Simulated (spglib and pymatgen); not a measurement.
TmTl$_{3}$ has the cubic space group Pm-3m (No. 221), the Cu3Au type structure, Pearson symbol cP4. Cell: a = 4.695 Å, b = 4.695 Å, c = 4.695 Å, α = 90.00°, β = 90.00°, γ = 90.00°. Tm on 1a is surrounded by 12 Tl at 3.320 Å and 6 Tm at 4.695 Å. Tl on 3c is surrounded by 8 Tl at 3.320 Å and 4 Tm at 3.320 Å (cuboctahedral). (Neighbours: up to the widest gap in distance over summed covalent radii, below 1.35, at either atom.)

Q: Which lines does a powder of this crystal give with Fe Kα radiation (λ = 1.93735 Å)?

A: Simulated powder pattern, Fe Kα, λ = 1.93735 Å (kinematic, ideal powder, no thermal factors, no anomalous dispersion; the 30 strongest lines at most, above 1 %, up to 2θ = 90°):

| 2θ (°) | I/Imax (%) | hkl |
|---|---|---|
| 41.87 | 100 | (111) |
| 48.74 | 50 | (200) |
| 71.40 | 35 | (220) |
| 86.36 | 45 | (311) |

Coordinates from mp-817 of the Materials Project (computed, not measured). Analysis: spglib and pymatgen, 0.01 Å.
